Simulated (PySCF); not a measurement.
Gas-phase reaction: SiHBr3 + 6 H = 3 HBr + SiH4

Energies from PySCF, thermal terms from the rigid-rotor harmonic-oscillator model, ideal gas at 1 bar. Table values come from the NASA 1993 polynomials. † marks an energy on the PBE0/def2-TZVP geometry and frequencies; other levels use their own. Open shells (unrestricted): H (multiplicity 2); the rest are closed-shell singlets. Br: all electrons, no relativistic terms. The table's entry may be an old estimate for SiHBr3 (not checked at source).

HF/def2-TZVP† gives ΔH°(298 K) = -807.7 kJ.

Question: What does PBE/def2-SVP give, and where does the table lie?

Answer: PBE/def2-SVP: -1036.4 kJ. Table: -1080.1 kJ.
